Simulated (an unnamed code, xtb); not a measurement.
One start relaxed at several levels (xtb for GFN2-xTB, else the unnamed code in def2-TZVP; the unnamed code runs unrestricted): CAl3, start arrangement: centred triangle, atoms in the order Al-Al-C-Al.

```xyz
4

Al     0.0000     0.0000     0.0000
Al    -0.1176     1.6394    -1.5048
C     -1.7737    -0.4872     1.2578
Al     1.8913    -1.1522     0.2469
```
Charge 0, spin multiplicity 2.

Bonds are judged by distance (1.2 times the sum of covalent radii, 1.32 for bridging hydrogen, 1.5 where pieces are held stiffly; atoms across a flat four-ring of two O, N, S or halogen bridges, and doubly bridged s-block atoms, are not joined).

The multiplicity alone is fixed; the levels may sit in different spatial states.

| level | first stationary point | lowering from it (kcal/mol) | final structure | point group | Al–Al bonds (Å) | Al–C bonds (Å) | lowest mode (cm⁻¹) | rough cost (core-s, shared machine) |
|---|---|---|---|---|---|---|---|---|
| GFN2-xTB | minimum | 0.0 | planar, 4 bonds (2 Al with 2 neighbours, 1 Al with 3 neighbours, 1 C with 1 neighbour) | C2v | 2.657 to 2.701 | 1.850 | 64 | - |
| PBE-D3(BJ) | minimum | 0.0 | a trans-bent chain Al–Al–C–Al | Cs | 2.792 | 1.841 to 1.846 | 36 | 200 |

The multiplicity was held at 2; other spin states were not compared, and one may lie lower.
GFN2-xTB: Another start of this set ends 79.4 kcal/mol lower at this level (planar, 4 bonds (1 Al with 1 neighbour, 2 Al with 2 neighbours, 1 C with 3 neighbours); C2v).
GFN2-xTB: This xTB method has no spin polarisation; the multiplicity only sets the occupations.
PBE-D3(BJ): Another start of this set ends 11.9 kcal/mol lower at this level (planar, 4 bonds (3 Al with 2 neighbours, 1 C with 2 neighbours); C2v).
PBE-D3(BJ): At the end point <S²> = 0.78.
